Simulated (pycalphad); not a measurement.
An equivalent pycalphad script:

```python
from pycalphad import Database, equilibrium, calculate, variables as v
import numpy as np
db = Database('COST507.tdb')
comps = ['TA', 'AL', 'VA']
phases = ['AL3M_D022', 'AL3TA2_H', 'AL3TA2_L', 'BCC_A2', 'FCC_A1', 'LIQUID', 'SIGMA']
eq = equilibrium(db, comps, phases, {v.X('AL'): 0.376, v.T: np.arange(3050, 499, -50), v.P: 101325, v.N: 1}, output=['HM', 'SM'])
```

All values are pycalphad results on the COST 507 light-alloy database (1999) (1 atm), not direct measurements. No gas phase is included, though pure Al would boil below 2777 °C. The database dates from 1999; later assessments differ in places, in temperatures and in the compounds included. Phase fractions are per mole of atoms. Kinetics are ignored, which matters at the lower temperatures.

Results at three of the temperatures:

```
T = 1850.00 K, P = 101325 Pa, N = 1 mol of atoms
G = -137345 J/mol, H = 19765 J/mol, S = 84.92 J/(mol K)  (SER reference)
chemical potentials (J/mol): Ta -138116, Al -136064
phase             fraction      x(Ta)      x(Al)
SIGMA               1.0000     0.6240     0.3760
```

```
T = 1450.00 K, P = 101325 Pa, N = 1 mol of atoms
G = -104805 J/mol, H = 7569 J/mol, S = 77.50 J/(mol K)  (SER reference)
chemical potentials (J/mol): Ta -103613, Al -106784
phase             fraction      x(Ta)      x(Al)
SIGMA               1.0000     0.6240     0.3760
```

```
T = 1100.00 K, P = 101325 Pa, N = 1 mol of atoms
G = -79065 J/mol, H = -2912 J/mol, S = 69.23 J/(mol K)  (SER reference)
chemical potentials (J/mol): Ta -76066, Al -84041
phase             fraction      x(Ta)      x(Al)
SIGMA               1.0000     0.6240     0.3760
```

Changes of the phase set, refined by bisection:

```tsv
T (°C)	phases above	phases below
1970.5	liquid	liquid + SIGMA
1643.6	liquid + SIGMA	SIGMA
```

Database names, with the compositions (at.%) that they take in these runs: SIGMA: Ta 62-71 Al 29-38.
